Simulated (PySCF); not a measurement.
Gas-phase reaction: BHF2 + HF = BH2F + 2 F

Method: PySCF energies plus ideal-gas RRHO corrections (1 bar). † marks an energy on the PBE0/def2-TZVP geometry and frequencies; other levels use their own. 6-31G* has spherical d functions here. Open shells (unrestricted): F (multiplicity 2, electronic degeneracy 6); the rest are closed-shell singlets. Spin-orbit splitting is ignored; it lowers the true energy and changes the entropy of F. B3LYP is the form with VWN-RPA correlation. BH2F: computed as isolated molecules; such fragments, hydroxides, amides, oligomers or adducts are transient or little studied in the gas. The harmonic model lacks anharmonicity and excited electronic states, which grow with temperature; levels with a mode under 35 cm⁻¹ are left out.

```
level              ΔE electronic, kJ  ΔH°(298 K), kJ  ΔS°(298 K), J/K  ΔG°(1400 K), kJ
-----------------  -----------------  --------------  ---------------  ---------------
B3LYP/6-31G*                     804             795              125              614
HF/def2-TZVP†                    593             584              125              402
M06-2X/def2-TZVP†                857             847              125              665
PBE/def2-SVP                     881             872              125              691
LDA/def2-TZVP†                  1024            1014              125              832
```
ΔH° is lowest at HF/def2-TZVP† and highest at LDA/def2-TZVP†. No reference value is set beside these.
